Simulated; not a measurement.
## Several settings converged on CsCl (Pm-3m, 2 atoms in the cell)

```yaml
crystal:
  lattice:
    - [4.14060, 0.00000, 0.00000]
    - [0.00000, 4.14060, 0.00000]
    - [0.00000, 0.00000, 4.14060]
  atoms:
    - { symbol: Cs, position: [0.00000, 0.00000, 0.00000] }
    - { symbol: Cl, position: [0.50000, 0.50000, 0.50000] }
```

Base method: PBE (plane waves, PAW).

Base settings: basis.ecutwfc = 420 eV; kpoints.mp_grid.grid = 6 6 6; hamiltonian.xc = pbe; hamiltonian.pseudopotentials = {kind: paw} (the program's default PAW files); scf.occupations.method = fermi_dirac; scf.occupations.width = 0.02 eV.

Core times come from one kind of shared machine, to one figure; runs under 30 s give none.

**Zone-centre phonons against the mesh**

In this ladder: scf.occupations.method = fixed; scf.occupations.width = default; phonons.method = dfpt; phonons.dielectric = true; phonons.rigid_motions = translations.

Frequencies are those of the unrelaxed cell, without the LO-TO term of polar crystals.

| kpoints.mp_grid.grid | highest zone-centre frequency (cm⁻¹) |
|---|---|
| 2 2 2 | 66.4 |
| 3 3 3 | 86.2 |
| 4 4 4 | 86.9 |
| 5 5 5 | 87.0 |
| 8 8 8 | 87.0 |
| 10 10 10 | 87.0 |
| 12 12 12 | 87.0 |
| 15 15 15 | 87.0 |

Coarsest kpoints.mp_grid.grid that holds the highest zone-centre frequency within 2 cm⁻¹ of the last step, with all finer ones: 3 3 3; the step before is off by 21 cm⁻¹.

**The q mesh of the phonons**

In this ladder: scf.occupations.method = fixed; scf.occupations.width = default; phonons.method = dfpt; phonons.dielectric = true; phonons.rigid_motions = translations.

Thermal sums run over frequencies interpolated from this q mesh.

| phonons.qmesh | zero-point energy (meV/atom) | vibrational free energy at 300 K (meV/atom) | core time / last (rough) |
|---|---|---|---|
| 1 1 1 | 13.08 | -96.32 | – |
| 2 2 2 | 14.37 | -84.34 | 0.1 |
| 3 3 3 | 14.42 | -83.93 | 0.2 |
| 6 6 6 | 14.42 | -83.91 | 1 |

Coarsest phonons.qmesh that holds the vibrational free energy at 300 K within 1 meV/atom of the last step, with all finer ones: 2 2 2, at about 0.1 of the last step's time; the step before is off by 12 meV/atom.

Coarsest phonons.qmesh that holds the zero-point energy within 0.2 meV/atom of the last step, with all finer ones: 2 2 2, at about 0.1 of the last step's time; the step before is off by 1.3 meV/atom.

On the base run: the starting cell has typed, rounded lattice constants, without a prior relaxation at this level. Its lattice was rescaled by up to half a per cent.

Keys are those of the program.
